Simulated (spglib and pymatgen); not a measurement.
## Hf₆Zn₁₆Cu₇: a form to analyse

```cif
data_Cu28Hf24Zn64
_chemical_formula_sum 'Hf24 Zn64 Cu28'
_space_group_name_H-M_alt 'Fm-3m'
_space_group_IT_number 225
_space_group_name_Hall '-F 4 2 3'
_cell_length_a 12.06320
_cell_length_b 12.06320
_cell_length_c 12.06320
_cell_angle_alpha 90.000
_cell_angle_beta 90.000
_cell_angle_gamma 90.000
loop_
_atom_site_label
_atom_site_type_symbol
_atom_site_symmetry_multiplicity
_atom_site_Wyckoff_symbol
_atom_site_fract_x
_atom_site_fract_y
_atom_site_fract_z
_atom_site_occupancy
Hf1 Hf 24 e 0.00000 0.00000 0.30768 1
Zn1 Zn 32 f 0.11963 0.11963 0.11963 1
Zn2 Zn 32 f 0.33387 0.33387 0.33387 1
Cu1 Cu 4 a 0.00000 0.00000 0.00000 1
Cu2 Cu 24 d 0.00000 0.25000 0.25000 1
```

Question: List the strongest reflections for Co Kα radiation (λ = 1.79026 Å).

Answer: Simulated powder pattern, Co Kα, λ = 1.79026 Å (kinematic, ideal powder, no thermal factors, no anomalous dispersion; the 30 strongest lines at most, above 1 %, up to 2θ = 90°):

```csv
2θ (°),I/Imax (%),hkl
14.77,8.1,(111)
17.07,2.9,(200)
24.23,1.8,(220)
28.49,1.7,(311)
29.79,10.0,(222)
34.53,5.3,(400)
37.74,24,(331)
38.76,3.1,(420)
42.63,34,(422)
45.36,100,(511)+(333)
49.64,72,(440)
52.08,6.4,(531)
52.87,23,(600)+(442)
58.97,2.5,(622)
64.00,8.5,(551)+(711)
64.70,3.5,(640)
69.50,13,(731)+(553)
72.83,5.5,(800)
74.80,9.4,(733)
75.45,1.6,(644)+(820)
78.05,28,(822)+(660)
79.97,15,(555)+(751)
80.62,1.5,(662)
85.07,7.6,(753)+(911)
85.70,14,(842)
```

Structure: Materials Project mp-1194036, relaxed with DFT. Analysis: spglib and pymatgen, 0.01 Å.
